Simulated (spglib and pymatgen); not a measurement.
Space group Fd-3m, origin choice 1 (No. 227); a = b = c = 7.1253 Å, α = β = γ = 90.00°

```
atom  site  symmetry       x       y       z
----  ----  --------  ------  ------  ------
Ca      8a      -43m  0.0000  0.0000  0.0000
Ni     16d      .-3m  0.6250  0.6250  0.6250
```

Problem. List the spots of the zero-order Laue zone for the beam along [101].

Solution. one of each Friedel pair, out to 0.73 1/Å (kinematic intensities, thin crystal, no double diffraction; above 0.5 % of the strongest):

| hkl | g (1/Å) | d (Å) | I (%) |
|---|---|---|---|
| 1 1 -1 | 0.243 | 4.114 | 2.5 |
| 1 -1 -1 | 0.243 | 4.114 | 2.5 |
| 2 0 -2 | 0.397 | 2.519 | 33 |
| 1 3 -1 | 0.465 | 2.148 | 74 |
| 1 -3 -1 | 0.465 | 2.148 | 74 |
| 2 2 -2 | 0.486 | 2.057 | 100 |
| 2 -2 -2 | 0.486 | 2.057 | 100 |
| 040 | 0.561 | 1.781 | 23 |
| 3 1 -3 | 0.612 | 1.635 | 2.3 |
| 3 -1 -3 | 0.612 | 1.635 | 2.3 |
| 2 4 -2 | 0.688 | 1.454 | 9.9 |
| 2 -4 -2 | 0.688 | 1.454 | 9.9 |
| 3 3 -3 | 0.729 | 1.371 | 30 |
| 3 -3 -3 | 0.729 | 1.371 | 30 |
| 1 5 -1 | 0.729 | 1.371 | 30 |
| 1 -5 -1 | 0.729 | 1.371 | 30 |

Structure: Materials Project mp-2295, relaxed with DFT. By spglib and pymatgen, symprec 0.01 Å.
